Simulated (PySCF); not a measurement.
Gas-phase reaction: 4 BH₃ + 2 C₃H₇ (n-propyl) = 4 BH₂ + 3 C₂H₆

Energies from PySCF, thermal terms from the rigid-rotor harmonic-oscillator model, ideal gas at 1 bar. The comparison is the NASA 1993 polynomial table, which mixes measured and estimated data. After a fit of one offset per element over all species, the range-separated, M06-2X, PBE0/def2-QZVP and CCSD(T)/def2-TZVPP enthalpies, where run, lie to one side of the table for BH₂ (+121 kJ/mol): a fault of the table's entry, another state or a shared error of the levels is possible; this was not checked at source. † marks an energy on the PBE0/def2-TZVP geometry and frequencies; other levels use their own. MP2 freezes the core. 6-31G* has spherical d functions here. Open shells (unrestricted): C₃H₇ (n-propyl) (multiplicity 2), BH₂ (multiplicity 2); the rest are closed-shell singlets. B3LYP is the form with VWN-RPA correlation. For this reaction the table lies outside the span of B3LYP, M06-2X, MP2, PBE0, r2SCAN, ωB97M-V, ωB97X-V in their largest bases here; which side is off was not settled. MP2 isn't extrapolated to the basis-set limit. The table's entry may be an old estimate for BH₃, C₃H₇ (n-propyl), BH₂ (not checked at source).

```json
[
 {"level": "table", "ΔH°(298 K), kJ": "-76.0"},
 {"level": "B3LYP/6-31G*", "ΔH°(298 K), kJ": "(withheld)"},
 {"level": "HF/6-31G*", "ΔH°(298 K), kJ": "368.9"},
 {"level": "M06-2X/def2-TZVP†", "ΔH°(298 K), kJ": "(withheld)"},
 {"level": "MP2/def2-SVP†", "ΔH°(298 K), kJ": "397.0"},
 {"level": "PBE/def2-TZVP†", "ΔH°(298 K), kJ": "(withheld)"},
 {"level": "r2SCAN/def2-TZVP†", "ΔH°(298 K), kJ": "408.2"},
 {"level": "LDA/def2-TZVP†", "ΔH°(298 K), kJ": "457.2"},
 {"level": "ωB97M-V/def2-TZVP†", "ΔH°(298 K), kJ": "456.9"},
 {"level": "ωB97X-V/def2-TZVP†", "ΔH°(298 K), kJ": "(withheld)"}
]
```

Question: What belongs in the gaps?

Answer: 
- B3LYP/6-31G*, ΔH°(298 K), kJ: 436.6
- M06-2X/def2-TZVP†, ΔH°(298 K), kJ: 428.3
- PBE/def2-TZVP†, ΔH°(298 K), kJ: 409.6
- ωB97X-V/def2-TZVP†, ΔH°(298 K), kJ: 450.2
